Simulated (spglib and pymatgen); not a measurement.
Space group Pnma (No. 62); a = 7.570 Å, b = 9.694 Å, c = 6.514 Å, α = β = γ = 90.00°

```tsv
atom	site	symmetry	x	y	z
Yb	8d	1	0.1722	0.0666	0.1634
Yb	4c	.m.	0.0401	0.2500	0.6406
Pd	4c	.m.	0.3804	0.2500	0.4512
```

All Pd atoms are moved by 0.15 Å along [111], the rest is kept.

**Question.** Give the symmetry of the changed crystal and its independent sites.

**Answer.** Triclinic, point group 1 (order 1, from 8), Pearson symbol aP16. Sites in one of the equivalent settings:

Space group P1 (No. 1); a = 6.514 Å, b = 7.570 Å, c = 9.694 Å, α = β = γ = 90.00°

```csv
atom,site,symmetry,x,y,z
Yb,1a,1,0.3366,0.6722,0.0666
Yb,1a,1,0.6634,0.3278,0.9334
Yb,1a,1,0.8366,0.8278,0.9334
Yb,1a,1,0.1634,0.1722,0.0666
Yb,1a,1,0.1634,0.1722,0.4334
Yb,1a,1,0.8366,0.8278,0.5666
Yb,1a,1,0.6634,0.3278,0.5666
Yb,1a,1,0.3366,0.6722,0.4334
Yb,1a,1,0.8594,0.5401,0.2500
Yb,1a,1,0.1406,0.4599,0.7500
Yb,1a,1,0.3594,0.9599,0.7500
Yb,1a,1,0.6406,0.0401,0.2500
Pd,1a,1,0.0596,0.8912,0.2608
Pd,1a,1,0.9620,0.1304,0.7608
Pd,1a,1,0.5596,0.6304,0.7608
Pd,1a,1,0.4620,0.3912,0.2608
```

The structure is the DFT-relaxed one (GGA, GGA+U or r2SCAN) of Materials Project entry mp-1190258. Worked out with spglib and pymatgen to 0.01 Å.
